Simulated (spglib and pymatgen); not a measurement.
Space group C2/m (No. 12); a = 17.903 Å, b = 4.157 Å, c = 10.401 Å, α = 90.00°, β = 113.01°, γ = 90.00°

```
atom  site  symmetry       x       y       z
----  ----  --------  ------  ------  ------
Cs      2a       2/m  0.0000  0.0000  0.0000
Sc      4i         m  0.2883  0.0000  0.3617
Sc      2c       2/m  0.5000  0.5000  0.5000
Cu      4i         m  0.2771  0.0000  0.0821
Te      4i         m  0.4285  0.0000  0.2902
Te      4i         m  0.1402  0.0000  0.4209
Te      4i         m  0.2027  0.5000  0.1458
```

Q: Which reflections appear in the electron diffraction pattern down [101]?

A: one of each Friedel pair, out to 0.62 1/Å (kinematic intensities, thin crystal, no double diffraction; above 0.5 % of the strongest):

| hkl | g (1/Å) | d (Å) | I (%) |
|---|---|---|---|
| 2 0 -2 | 0.196 | 5.093 | 4.8 |
| 1 1 -1 | 0.260 | 3.849 | 2.4 |
| 1 -1 -1 | 0.260 | 3.849 | 2.4 |
| 3 1 -3 | 0.380 | 2.630 | 4.8 |
| 3 -1 -3 | 0.380 | 2.630 | 4.8 |
| 4 0 -4 | 0.393 | 2.547 | 2.7 |
| 020 | 0.481 | 2.079 | 100 |
| 5 1 -5 | 0.547 | 1.829 | 0.8 |
| 5 -1 -5 | 0.547 | 1.829 | 0.8 |
| 4 2 -4 | 0.621 | 1.610 | 1.1 |
| 4 -2 -4 | 0.621 | 1.610 | 1.1 |

The structure is the DFT-relaxed one (GGA, GGA+U or r2SCAN) of Materials Project entry mp-607477. (spglib and pymatgen; tolerance 0.01 Å.)
